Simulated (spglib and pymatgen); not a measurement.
```cif
data_Ca2Cu4Si4
_chemical_formula_sum 'Ca2 Si4 Cu4'
_space_group_name_H-M_alt 'I4/mmm'
_space_group_IT_number 139
_space_group_name_Hall '-I 4 2'
_cell_length_a 4.03451
_cell_length_b 4.03451
_cell_length_c 9.85900
_cell_angle_alpha 90.000
_cell_angle_beta 90.000
_cell_angle_gamma 90.000
loop_
_atom_site_label
_atom_site_type_symbol
_atom_site_symmetry_multiplicity
_atom_site_Wyckoff_symbol
_atom_site_fract_x
_atom_site_fract_y
_atom_site_fract_z
_atom_site_occupancy
Ca1 Ca 2 a 0.00000 0.00000 0.00000 1
Si1 Si 4 e 0.00000 0.00000 0.37985 1
Cu1 Cu 4 d 0.00000 0.50000 0.25000 1
```

**Question.** What layers does a cut along (110) meet, and what is the surface unit cell?

**Answer.** Surface mesh 5.695 Å × 5.695 Å, angle 119.9°, area 28.13 Å². The stacking repeats (up to a lateral shift) every 2.853 Å. Layers (atoms within 0.1 Å grouped), per mesh:

| layer | height (Å) | atoms | gap to next (Å) |
|---|---|---|---|
| 1 | 0.00 | Cu2 | 1.43 |
| 2 | 1.43 | Ca Si2 | 1.43 |

Structure: Materials Project mp-5486, relaxed with DFT. Worked out with spglib and pymatgen to 0.01 Å.
